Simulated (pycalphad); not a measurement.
## Phase fractions of Al-12.56Zn-9.528Sn (wt.%)

Computed with pycalphad from the COST 507 light-alloy database (1999), at 1 atm. The database dates from 1999; later assessments differ in places, in temperatures and in the compounds included. Amounts are mole fractions of atoms.

```tsv
T (K)	LIQUID	FCC_A1	BCT_A5	HCP_ZN
900	1.000	-	-	-
850	0.231	0.769	-	-
800	0.082	0.918	-	-
750	(withheld)	(withheld)	-	-
700	0.041	0.959	-	-
650	0.036	0.964	-	-
600	0.033	0.967	-	-
550	0.032	0.968	-	-
500	0.030	0.970	-	-
450	-	(withheld)	0.026	(withheld)
400	-	0.938	0.026	0.037
350	-	0.926	0.025	0.049
```

### Question
Some entries are withheld; supply them.

### Answer

- 750, LIQUID: 0.051
- 750, FCC_A1: 0.949
- 450, FCC_A1: 0.957
- 450, HCP_ZN: 0.017

FCC_A1 is fcc; HCP_ZN is hcp (Zn); BCT_A5 is bct (Sn).
